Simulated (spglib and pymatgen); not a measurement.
## V2MoO8: one structure

Space group C2/m (No. 12); a = 19.519 Å, b = 3.776 Å, c = 3.909 Å, α = 90.00°, β = 90.14°, γ = 90.00°

```tsv
atom	site	symmetry	x	y	z
V	4i	m	0.1898	0.0000	0.5883
Mo	2c	2/m	0.5000	0.5000	0.5000
O	2d	2/m	0.0000	0.5000	0.5000
O	2a	2/m	0.0000	0.0000	0.0000
O	4i	m	0.1886	0.0000	0.0062
O	4i	m	0.0987	0.0000	0.5054
O	4i	m	0.2908	0.0000	0.4924
```

Problem. Compute the powder pattern for Mo Kα radiation (λ = 0.71073 Å).

Solution. Simulated powder pattern, Mo Kα, λ = 0.71073 Å (kinematic, ideal powder, no thermal factors, no anomalous dispersion; the 30 strongest lines at most, above 1 %, up to 2θ = 45°):

```tsv
2θ (°)	I/Imax (%)	hkl
8.35	58	(400)
10.43	97	(001)
11.00	100	(110)
11.23	10	(-2 0 1)
12.54	46	(600)
13.39	23	(401)
15.05	40	(510)
15.18	34	(-1 1 1)
16.32	13	(-6 0 1)
20.95	22	(002)
20.98	26	(10 0 0)
21.70	29	(020)
22.61	12	(402)
23.29	7.4	(420)
23.51	12	(10 0 1)
23.72	22	(-1 1 2)
24.13	19	(021)
24.46	9.7	(-6 0 2)
25.14	13	(620)
25.57	21	(11 1 0)+(-4 2 1)
25.58	7.4	(421)
27.66	8.4	(-11 1 1)
29.85	8.2	(10 0 2)
30.34	12	(022)
30.36	15	(10 2 0)
31.54	7.8	(422)
32.20	8.0	(10 2 1)
32.93	7.1	(-6 2 2)
33.25	7.9	(-11 1 2)
37.21	7.2	(10 2 2)
```

Coordinates from mp-27877 of the Materials Project (computed, not measured). Worked out with spglib and pymatgen to 0.01 Å.
